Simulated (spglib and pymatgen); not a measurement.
Space group P6₃/mmc (No. 194); a = 8.6663 Å, b = 8.6663 Å, c = 8.4267 Å, α = 90.00°, β = 90.00°, γ = 120.00°

| atom | site | symmetry | x | y | z |
|---|---|---|---|---|---|
| Hf | 12k | .m. | 0.2018 | 0.4037 | 0.0572 |
| Hf | 6h | mm2 | 0.5402 | 0.0804 | 0.2500 |
| Fe | 2c | -6m2 | 0.3333 | 0.6667 | 0.2500 |
| Mo | 6h | mm2 | 0.2257 | 0.1128 | 0.2500 |
| Mo | 2a | -3m. | 0.0000 | 0.0000 | 0.0000 |

The cell is strained by -2 % along [010]; perpendicular directions and fractional coordinates are kept.

Task: What space group results, and how do the sites split?

Result: Orthorhombic, point group mmm (order 8, from 24), Pearson symbol oS56. Sites in one of the equivalent settings:

Space group Cmcm (No. 63); a = 8.493 Å, b = 15.011 Å, c = 8.427 Å, α = 90.00°, β = 90.00°, γ = 90.00°

```tsv
atom	site	symmetry	x	y	z
Hf	16h	1	0.3028	0.1009	0.0572
Hf	8f	m..	0.0000	0.2018	0.5572
Hf	8g	..m	0.1897	0.2701	0.2500
Hf	4c	m2m	0.0000	0.4598	0.2500
Fe	4c	m2m	0.0000	0.6667	0.2500
Mo	8g	..m	0.1692	0.0564	0.7500
Mo	4c	m2m	0.0000	0.1128	0.2500
Mo	4a	2/m..	0.0000	0.0000	0.0000
```

The structure is the DFT-relaxed one (GGA, GGA+U or r2SCAN) of Materials Project entry mp-1193558. Analysis: spglib and pymatgen, 0.01 Å.
